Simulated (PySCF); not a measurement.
Gas-phase reaction: Sb4 + 6 Cl2 ⇌ 4 SbCl3

Energies from PySCF (xtb for GFN2), thermal terms from the rigid-rotor harmonic-oscillator model, ideal gas at 1 bar. † marks an energy on the PBE0/def2-TZVP geometry and frequencies; other levels use their own. MP2 and CCSD(T) freeze the core. All species are closed-shell singlets. Sb: scalar-relativistic def2 core potential, no spin-orbit coupling. MP2 isn't extrapolated to the basis-set limit; its ΔH°(298 K) is -1459.9 kJ in def2-SVP and -1444.6 kJ in def2-TZVPP. CCSD(T) isn't extrapolated to the basis-set limit; its ΔH°(298 K) is -1424.4 kJ in def2-SVP and -1443.1 kJ in def2-TZVPP. The harmonic model lacks anharmonicity and excited electronic states, which grow with temperature; levels with a mode under 35 cm⁻¹ are left out. Soft modes under 120 cm⁻¹ make the harmonic entropy rough for SbCl3.

ΔH° and ΔS° at 298 K: BLYP/def2-TZVP† -1467 kJ, -338 J/K; CCSD(T)/def2-SVP† -1424 kJ, -338 J/K; GFN2-xTB -1624 kJ, -317 J/K; M06-2X/def2-TZVP† -1590 kJ, -338 J/K; MP2/def2-SVP† -1460 kJ, -338 J/K.

Task: With the heat capacities included, give log10 K (1 bar) at 500, 1000, 1200, 1400, 2000 K from BLYP/def2-TZVP†, CCSD(T)/def2-SVP†, GFN2-xTB, M06-2X/def2-TZVP†, MP2/def2-SVP†.

Result: 
```
T (K)  BLYP/def2-TZVP†  CCSD(T)/def2-SVP†  GFN2-xTB  M06-2X/def2-TZVP†  MP2/def2-SVP†
-----  ---------------  -----------------  --------  -----------------  -------------
500              135.8              131.3     153.3              148.7          135.0
1000              59.7               57.4      69.0               66.1           59.3
1200              47.1               45.2      55.0               52.4           46.8
1400              38.1               36.5      45.1               42.7           37.8
2000              22.1               21.0      27.3               25.3           21.9
```
